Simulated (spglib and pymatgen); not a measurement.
```
CELL_PARAMETERS angstrom
      6.28477    -4.98691     0.00000
      6.28477     4.98691     0.00000
      0.00000     0.00000     9.76708
ATOMIC_POSITIONS crystal
  K  0.74679 0.74679 0.50000
  K  0.25321 0.25321 0.50000
  K  0.75321 0.75321 0.00000
  K  0.24679 0.24679 0.00000
  K  0.23910 0.76090 0.26131
  K  0.76090 0.23910 0.73869
  K  0.26090 0.73910 0.76131
  K  0.73910 0.26090 0.23869
```

Task: Give it as an XYZ file.

Result: 
```xyz
8
Lattice="6.2848 -4.9869 0.0000 6.2848 4.9869 0.0000 0.0000 0.0000 9.7671" Properties=species:S:1:pos:R:3 pbc="T T T"
K      9.3868     0.0000     4.8835
K      3.1827     0.0000     4.8835
K      9.4675     0.0000     0.0000
K      3.1020     0.0000     0.0000
K      6.2848     2.6022     2.5522
K      6.2848    -2.6022     7.2148
K      6.2848     2.3847     7.4358
K      6.2848    -2.3847     2.3313
```

Coordinates from mp-1184804 of the Materials Project (computed, not measured). (spglib and pymatgen; tolerance 0.01 Å.)
